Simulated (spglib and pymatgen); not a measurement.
A powder of NaTl2GaF6 is cubic.

Simulated powder pattern, Cu Kα, λ = 1.54184 Å (kinematic, ideal powder, no thermal factors, no anomalous dispersion; the 18 strongest lines at most, above 1 %, up to 2θ = 90°):

```tsv
2θ (°)	I/Imax (%)
17.93	4.8
20.74	36
29.49	100
34.73	1.1
36.33	32
42.20	33
47.46	20
52.32	41
55.76	1.1
61.20	21
65.36	10
69.38	19
73.30	11
77.14	6.7
80.92	4.6
84.66	23
```

**Question.** Index the lines and give the lattice centring and cell parameters.

**Answer.** With 1/d² = (h² + k² + l²)/a², the values of sin²θ stand in the ratios 3 : 4 : 8 : 11 : 12 : 16 : 20 : 24 : 27 : 32 : 36 : 40 : 44 : 48 : 52 : 56. Centring F, a = b = c = 8.567 Å, α = β = γ = 90.00°. Lines: 17.93° (111), 20.74° (200), 29.49° (220), 34.73° (311), 36.33° (222), 42.20° (400), 47.46° (420), 52.32° (422), 55.76° (511)+(333), 61.20° (440), 65.36° (442)+(600), 69.38° (620), 73.30° (622), 77.14° (444), 80.92° (640), 84.66° (642). The structure behind the pattern has space group Fm-3m (No. 225); the lines alone need not fix it.

The structure is the DFT-relaxed one (GGA, GGA+U or r2SCAN) of Materials Project entry mp-989561. Worked out with spglib and pymatgen to 0.01 Å.
